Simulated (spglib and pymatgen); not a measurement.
Space group P6/mmm (No. 191); a = 5.5616 Å, b = 5.5616 Å, c = 4.3955 Å, α = 90.00°, β = 90.00°, γ = 120.00°

| atom | site | symmetry | x | y | z |
|---|---|---|---|---|---|
| Eu | 1a | 6/mmm | 0.0000 | 0.0000 | 0.0000 |
| Al | 3g | mmm | 0.5000 | 0.5000 | 0.5000 |
| Ag | 2c | -6m2 | 0.3333 | 0.6667 | 0.0000 |

List all atoms of the conventional cell.

6 atoms, in fractional coordinates:

| atom | x | y | z |
|---|---|---|---|
| Eu | 0.0000 | 0.0000 | 0.0000 |
| Al | 0.0000 | 0.5000 | 0.5000 |
| Al | 0.5000 | 0.0000 | 0.5000 |
| Al | 0.5000 | 0.5000 | 0.5000 |
| Ag | 0.3333 | 0.6667 | 0.0000 |
| Ag | 0.6667 | 0.3333 | 0.0000 |

Coordinates from mp-1225214 of the Materials Project (computed, not measured). (spglib and pymatgen; tolerance 0.01 Å.)
